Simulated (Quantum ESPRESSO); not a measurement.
Output of a Quantum ESPRESSO run (abridged):

```
     G-vector sticks info
     --------------------
     sticks:   dense  smooth     PW     G-vecs:    dense   smooth      PW
     Sum        1827    1465    433                82565    59085    9485

     bravais-lattice index     =            0
     lattice parameter (alat)  =      10.6252  a.u.
     unit-cell volume          =    1729.4891 (a.u.)^3
     number of atoms/cell      =           20
     number of atomic types    =            4
     number of electrons       =       152.00
     number of Kohn-Sham states=           91
     kinetic-energy cutoff     =      40.0000  Ry
     charge density cutoff     =     200.0000  Ry
     scf convergence threshold =      1.0E-10
     mixing beta               =       0.7000
     number of iterations used =            8  plain     mixing
     Exchange-correlation= SLA  PW   PSX  PSC
                           (   1   4  10   8   0   0   0)

     crystal axes: (cart. coord. in units of alat)
               a(1) = (   1.000000   0.000000   0.000000 )
               a(2) = (   0.000000   1.017305   0.000000 )
               a(3) = (  -0.994954   0.000000   1.417289 )

     reciprocal axes: (cart. coord. in units 2 pi/alat)
               b(1) = (  1.000000 -0.000000  0.702012 )
               b(2) = (  0.000000  0.982989 -0.000000 )
               b(3) = (  0.000000  0.000000  0.705572 )

     ./la_pbesol_v1.uspp.F.UPF
     Pseudo is Ultrasoft + core correction, Zval = 11.0
     Using radial grid of  995 points,  8 beta functions with:
     Q(r) pseudized with  8 coefficients,  rinner =    1.700   1.700   1.700
                                                       1.700   1.700   1.700
                                                       1.700

     ./li_pbesol_v1.4.uspp.F.UPF
     Pseudo is Ultrasoft, Zval =  3.0
     Using radial grid of  751 points,  5 beta functions with:
     Q(r) pseudized with 10 coefficients,  rinner =    1.150   1.150   1.150

   [... lines left out ...]
        k(    3) = (   0.0000000   0.3276631   0.0000000), wk =   0.1666667
        k(    4) = (   0.0000000   0.3276631  -0.3527862), wk =   0.1666667
        k(    5) = (   0.2500000   0.0000000   0.1755030), wk =   0.1666667
        k(    6) = (   0.2500000   0.0000000  -0.1772832), wk =   0.1666667
        k(    7) = (   0.2500000   0.3276631   0.1755030), wk =   0.1666667
        k(    8) = (   0.2500000   0.3276631  -0.1772832), wk =   0.1666667
        k(    9) = (  -0.5000000   0.0000000  -0.3510060), wk =   0.0833333
        k(   10) = (  -0.5000000   0.0000000  -0.7037922), wk =   0.0833333
        k(   11) = (  -0.5000000   0.3276631  -0.3510060), wk =   0.1666667
        k(   12) = (  -0.5000000   0.3276631  -0.7037922), wk =   0.1666667
        k(   13) = (  -0.2500000   0.3276631  -0.1755030), wk =   0.1666667
        k(   14) = (  -0.2500000   0.3276631   0.1772832), wk =   0.1666667

     Dense  grid:    82565 G-vectors     FFT dimensions: (  48,  50,  90)

     Smooth grid:    59085 G-vectors     FFT dimensions: (  45,  45,  75)

     Initial potential from superposition of free atoms

     starting charge     148.9808, renormalised to     152.0000

     negative rho (up, down):  3.090E-01 0.000E+00
     Self-consistent Calculation

     iteration #  1     ecut=    40.00 Ry     beta= 0.70
     Davidson diagonalization with overlap
     ethr =  1.00E-02,  avg # of iterations =  2.0

     negative rho (up, down):  2.927E-01 0.000E+00

     total energy              =   -1193.27785813 Ry
     estimated scf accuracy    <       4.23785577 Ry

     iteration #  2     ecut=    40.00 Ry     beta= 0.70
     Davidson diagonalization with overlap
     ethr =  2.79E-03,  avg # of iterations =  6.2

     negative rho (up, down):  2.014E-01 0.000E+00

     total energy              =   -1193.98222674 Ry
     estimated scf accuracy    <       7.77196152 Ry

     iteration #  3     ecut=    40.00 Ry     beta= 0.70
     Davidson diagonalization with overlap
     ethr =  2.79E-03,  avg # of iterations =  3.1

     negative rho (up, down):  2.115E-01 0.000E+00

     total energy              =   -1195.37600663 Ry
     estimated scf accuracy    <       0.14162353 Ry

   [... 13 blocks of this kind left out ...]

     iteration # 17     ecut=    40.00 Ry     beta= 0.70
     Davidson diagonalization with overlap
     ethr =  2.08E-13,  avg # of iterations =  2.0

     negative rho (up, down):  2.304E-01 0.000E+00

     total energy              =   -1195.50855465 Ry
     estimated scf accuracy    <          1.3E-10 Ry

     iteration # 18     ecut=    40.00 Ry     beta= 0.70
     Davidson diagonalization with overlap
     ethr =  1.00E-13,  avg # of iterations =  2.0

     negative rho (up, down):  2.304E-01 0.000E+00
     End of self-consistent calculation

          k = 0.0000 0.0000 0.0000 (  7411 PWs)   bands (ev):

   -32.5191 -32.2313 -20.4130 -20.2666 -20.1537 -20.0745 -18.4630 -18.4089
   -18.3816 -18.3323 -18.2267 -18.1989 -18.1855 -18.1436 -18.1146 -18.0746
    -8.8230  -8.2822  -7.7739  -7.4135  -7.2773  -7.1657  -6.8336  -6.6707
    -6.5453  -6.3096  -6.1522  -6.0058  -4.1128  -3.9359  -3.8761  -3.8435
    -3.8268  -3.7693  -3.5322  -3.3544  -3.2762  -3.0298  -2.9750  -2.6883
     2.0754   2.6529   5.2242   5.3420   5.4647   5.6190   5.7819   5.9650
     6.4037   6.8223   7.3053   7.4538   7.5378   7.6359   7.9212   7.9364
     8.0060   8.1009   8.2570   8.3506   8.3768   8.4055   8.5257   8.6253
     8.6536   8.7901   8.8537   8.9122   8.9889   9.0075   9.1426   9.1851
     9.3356   9.3633   9.4184   9.4929  13.6284  14.4194  14.5083  14.5478
    14.6311  14.6437  14.6680  14.7026  14.7349  14.7623  14.7782  14.8086
    14.8427  14.8793  14.8970

          k = 0.0000 0.0000-0.3528 (  7346 PWs)   bands (ev):

   -32.5191 -32.2313 -20.4098 -20.2675 -20.1518 -20.0793 -18.4630 -18.4089
   -18.3816 -18.3323 -18.2265 -18.1988 -18.1855 -18.1436 -18.1146 -18.0746
    -8.7138  -8.4300  -7.6837  -7.3826  -7.2343  -7.1592  -7.0402  -6.7726
    -6.5367  -6.1827  -6.1660  -5.9326  -4.1314  -3.9800  -3.9222  -3.8844
    -3.7802  -3.7774  -3.4081  -3.2816  -3.2211  -3.1263  -2.8947  -2.8532
     2.3187   2.3573   5.2927   5.4166   5.5027   5.6186   5.7059   5.8507
     7.0090   7.0411   7.2411   7.3394   7.5023   7.6947   7.7597   7.8917
     7.9636   8.0055   8.1188   8.2628   8.3470   8.4237   8.4843   8.5742
     8.6052   8.8286   8.8658   8.8939   8.9771   8.9928   9.1185   9.2162
     9.2525   9.3393   9.4618   9.5072  13.8954  14.3315  14.5217  14.5843
    14.6212  14.6602  14.6618  14.6998  14.7391  14.7521  14.7761  14.8039
    14.8349  14.8670  14.8894

   [... 12 blocks of this kind left out ...]

     the Fermi energy is    11.0389 ev

!    total energy              =   -1195.50855465 Ry
     estimated scf accuracy    <          2.6E-11 Ry
     smearing contrib. (-TS)   =      -0.00000000 Ry
   [... lines left out ...]
     atom    9 type  4   force =     0.04691360   -0.00867932   -0.00276941
     atom   10 type  4   force =    -0.00853360    0.02249665   -0.00563882
     atom   11 type  4   force =     0.00529098   -0.04123199   -0.01113155
     atom   12 type  4   force =     0.00809018   -0.01104586    0.00325189
     atom   13 type  4   force =     0.00015093   -0.01086161    0.00601639
     atom   14 type  4   force =     0.01787389   -0.08597815    0.00213573
     atom   15 type  4   force =     0.00915966    0.07249949    0.01106365
     atom   16 type  4   force =     0.02415319   -0.04697201    0.00540188
     atom   17 type  4   force =    -0.05961126   -0.00580507    0.13587599
     atom   18 type  4   force =     0.00555212    0.00633834    0.02440716
     atom   19 type  4   force =    -0.01227541    0.01276683   -0.05962203
     atom   20 type  4   force =    -0.01525410    0.00598526   -0.00793729

     Total force =     0.274519     Total SCF correction =     0.000008

     negative rho (up, down):  2.304E-01 0.000E+00
          total   stress  (Ry/bohr**3)                   (kbar)     P=       19.49
  -0.00008076   0.00004131  -0.00001920          -11.88        6.08       -2.83
   0.00004131   0.00018361   0.00000716            6.08       27.01        1.05
  -0.00001920   0.00000716   0.00029472           -2.83        1.05       43.35

   JOB DONE.
```

### Question
What input produced this log?

### Answer
Other spellings and defaults could give the same log, and not every line can be read from it. The input that was run (DFT, PBEsol, plane waves, GBRV 1.5 ultrasoft (PBESOL) pseudopotentials):

```fortran
&control
  calculation = 'scf'
  prefix = 'run'
  outdir = './tmp/'
  pseudo_dir = './'
  tprnfor = .true.
  tstress = .true.
/
&system
  ibrav = 0
  nat = 20
  ntyp = 4
  ecutwfc = 40
  ecutrho = 200
  occupations = 'smearing'
  smearing = 'gaussian'
  degauss = 0.019992
/
&electrons
  conv_thr = 1e-10
/
ATOMIC_SPECIES
La   138.9055  la_pbesol_v1.uspp.F.UPF
Li     6.9400  li_pbesol_v1.4.uspp.F.UPF
Sb   121.7600  sb_pbesol_v1.4.uspp.F.UPF
O     15.9990  o_pbesol_v1.2.uspp.F.UPF
ATOMIC_POSITIONS bohr
La    0.21821223    0.33543708   11.30197702
La   -5.42394895    6.00579695   11.26845581
La   -0.41254169   10.26330661    3.97250376
La    5.42019392    5.04727250    3.89299254
Li   -5.39260596    0.06801051    7.46623857
Li    0.04902557    5.62964220   -0.16085962
Sb    0.07694968    5.26229682    7.55657717
Sb    5.30393265   -0.04812187   -0.04034291
O    -3.17809652    7.51852272    6.93804618
O     8.42584154    2.00322940    0.65468751
O     3.17938983    3.32252732    8.26556722
O    -8.32711298    8.70442622   14.30191406
O    -2.15715802    2.36246799    6.73438904
O     7.50401885    8.00467030    0.82370908
O     2.14049566    8.22153216    8.28743280
O    -7.32505697    3.29127838   14.29477612
O    -0.67618435    5.01694232   10.94947730
O    -4.37905591   10.45468075   11.30504904
O     1.04022840    5.61566610    4.07713329
O     4.39607016    0.20181567    3.64071009
K_POINTS automatic
4 3 2  0 0 0
CELL_PARAMETERS bohr
  10.62517411     0.00000000     0.00000000
   0.00000000    10.80904446     0.00000000
 -10.57155691     0.00000000    15.05894214
```

The starting cell comes from a database of published, mostly measured structures (it also holds non-ambient and calculated ones), without a prior relaxation at this level. Its atoms were displaced at random from the sites of space group no. 14. Forces in this geometry exceed 1 eV/Å.
